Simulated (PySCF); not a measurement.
Gas-phase reaction: TiCl₄.H₂O + 3 HOCl ⇌ Ti(OH)₄ + HCl + 6 Cl

Method: PySCF energies plus ideal-gas RRHO corrections (1 bar). † marks an energy on the PBE0/def2-TZVP geometry and frequencies; other levels use their own. MP2 freezes the core. 6-31G* has spherical d functions here. Open shells (unrestricted): Cl (multiplicity 2, electronic degeneracy 6); the rest are closed-shell singlets. Spin-orbit splitting is ignored; it lowers the true energy and changes the entropy of Cl. B3LYP is the form with VWN-RPA correlation. Adducts (TiCl₄.H₂O) have no counterpoise correction, and HF, PBE, BLYP, B3LYP and PBE0 lack dispersion. TiCl₄.H₂O, Ti(OH)₄: computed as isolated molecules; such fragments, hydroxides, amides, oligomers or adducts are transient or little studied in the gas. MP2 isn't extrapolated to the basis-set limit; its ΔH°(298 K) is 471.4 kJ in def2-SVP and 645.1 kJ in def2-TZVPP. The harmonic model lacks anharmonicity and excited electronic states, which grow with temperature; levels with a mode under 35 cm⁻¹ are left out. Soft modes under 120 cm⁻¹ make the harmonic entropy rough for TiCl₄.H₂O.

```csv
level,"ΔE electronic, kJ","ΔH°(298 K), kJ","ΔS°(298 K), J/K","ΔG°(2000 K), kJ"
B3LYP/6-31G*,527,507,418,-390
B3LYP/def2-TZVP†,581,560,428,-360
HF/def2-TZVP†,93,72,428,-848
M06-2X/def2-TZVP†,657,637,428,-284
MP2/def2-SVP†,492,471,428,-449
PBE/def2-SVP,702,686,424,-222
```
ΔH° is lowest at HF/def2-TZVP† and highest at PBE/def2-SVP. No reference value is set beside these.
